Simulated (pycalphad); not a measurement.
All values are pycalphad results on the COST 507 light-alloy database (1999) (1 atm), not direct measurements. The database dates from 1999; later assessments differ in places, in temperatures and in the compounds included.

Molar enthalpy of Zn-72.07Sn (wt.%) in equilibrium (SER reference):

| T (°C) | H (kJ/mol) | phases |
|---|---|---|
| 627 | 26.99 | LIQUID |
| 577 | 25.61 | LIQUID |
| 527 | 24.23 | LIQUID |
| 477 | 22.85 | LIQUID |
| 427 | 21.48 | LIQUID |
| 377 | 20.11 | LIQUID |
| 352 | 19.43 | LIQUID |
| 327 | 18.76 | LIQUID |
| 277 | 15.22 | LIQUID + HCP_ZN |
| 227 | 11.98 | LIQUID + HCP_ZN |
| 177 | 4.19 | BCT_A5 + HCP_ZN |
| 152 | 3.48 | BCT_A5 + HCP_ZN |
| 127 | 2.78 | BCT_A5 + HCP_ZN |
| 77 | 1.40 | BCT_A5 + HCP_ZN |
| 27 | 0.06 | BCT_A5 + HCP_ZN |

Cooling from 327 °C to 177 °C, across the freezing range, releases 14.6 kJ/mol, or 151 J/g. The slope is 27 J/(mol K) in the liquid and 29 J/(mol K) just below the solidus, where it includes any heat of precipitation. Liquidus 312 °C, solidus 199 °C. Changes were sought between steps of 25 K, so a narrower field can be missed.

HCP_ZN is hcp (Zn); BCT_A5 is bct (Sn).
